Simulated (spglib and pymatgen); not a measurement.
# Ce2Ni5C3: a form to analyse

A powder of Ce₂Ni₅C₃ is tetragonal.

Simulated powder pattern, Mo Kα, λ = 0.71073 Å (kinematic, ideal powder, no thermal factors, no anomalous dispersion; the 18 strongest lines at most, above 1 %, up to 2θ = 45°):

```json
[
 {"2θ (°)": "10.95", "I/Imax (%)": "21"},
 {"2θ (°)": "15.19", "I/Imax (%)": "100"},
 {"2θ (°)": "15.50", "I/Imax (%)": "11"},
 {"2θ (°)": "17.42", "I/Imax (%)": "21"},
 {"2θ (°)": "17.69", "I/Imax (%)": "11"},
 {"2θ (°)": "18.76", "I/Imax (%)": "53"},
 {"2θ (°)": "20.26", "I/Imax (%)": "33"},
 {"2θ (°)": "21.10", "I/Imax (%)": "24"},
 {"2θ (°)": "21.99", "I/Imax (%)": "12"},
 {"2θ (°)": "26.56", "I/Imax (%)": "7.9"},
 {"2θ (°)": "28.63", "I/Imax (%)": "10"},
 {"2θ (°)": "29.41", "I/Imax (%)": "21"},
 {"2θ (°)": "30.66", "I/Imax (%)": "8.2"},
 {"2θ (°)": "31.54", "I/Imax (%)": "16"},
 {"2θ (°)": "33.48", "I/Imax (%)": "13"},
 {"2θ (°)": "33.80", "I/Imax (%)": "9.6"},
 {"2θ (°)": "34.16", "I/Imax (%)": "7.2"},
 {"2θ (°)": "35.63", "I/Imax (%)": "7.4"}
]
```

Q: Assign Miller indices and find the cell.

A: Centring P, a = 8.332 Å, b = 8.332 Å, c = 3.882 Å, α = 90.00°, β = 90.00°, γ = 90.00°. Lines: 10.95° (210), 15.19° (211), 15.50° (310), 17.42° (221), 17.69° (320), 18.76° (311), 20.26° (410), 21.10° (002), 21.99° (420), 26.56° (520), 28.63° (521), 29.41° (412), 30.66° (422), 31.54° (601), 33.48° (541), 33.80° (213), 34.16° (522), 35.63° (313). The structure behind the pattern has space group P4/mbm (No. 127); the lines alone need not fix it.

Structure: Materials Project mp-1189522, relaxed with DFT. Worked out with spglib and pymatgen to 0.01 Å.
